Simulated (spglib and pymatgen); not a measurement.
An unreduced description of a crystal follows.

```cif
data_InNi2Sm2
_chemical_formula_sum 'In1 Ni2 Sm2'
_space_group_name_H-M_alt 'P 1'
_space_group_IT_number 1
_cell_length_a 8.35113
_cell_length_b 7.44312
_cell_length_c 5.44088
_cell_angle_alpha 79.139
_cell_angle_beta 98.493
_cell_angle_gamma 26.967
loop_
_space_group_symop_operation_xyz
  'x, y, z'
loop_
_atom_site_label
_atom_site_type_symbol
_atom_site_fract_x
_atom_site_fract_y
_atom_site_fract_z
_atom_site_occupancy
In1 In 0.12500 0.42242 0.45113 1
Ni1 Ni 0.32609 0.81915 0.65222 1
Ni2 Ni 0.92391 0.02569 0.25004 1
Sm1 Sm 0.98844 0.83210 0.81457 1
Sm2 Sm 0.26156 0.01274 0.08769 1
```

Q: Reduce this cell to its standard setting and name the space group.

A: Orthorhombic, point group mmm, Pearson symbol oS10; the primitive cell holds 5 atoms. Sites, in one of the equivalent choices of origin:

Space group Cmmm (No. 65); a = 3.907 Å, b = 14.364 Å, c = 3.787 Å, α = β = γ = 90.00°

```tsv
atom	site	symmetry	x	y	z
Sm	4j	m2m	0.5000	0.1366	0.5000
In	2a	mmm	0.0000	0.0000	0.0000
Ni	4i	m2m	0.0000	0.2011	0.0000
```

Coordinates from mp-1070631 of the Materials Project (computed, not measured). By spglib and pymatgen, symprec 0.01 Å.
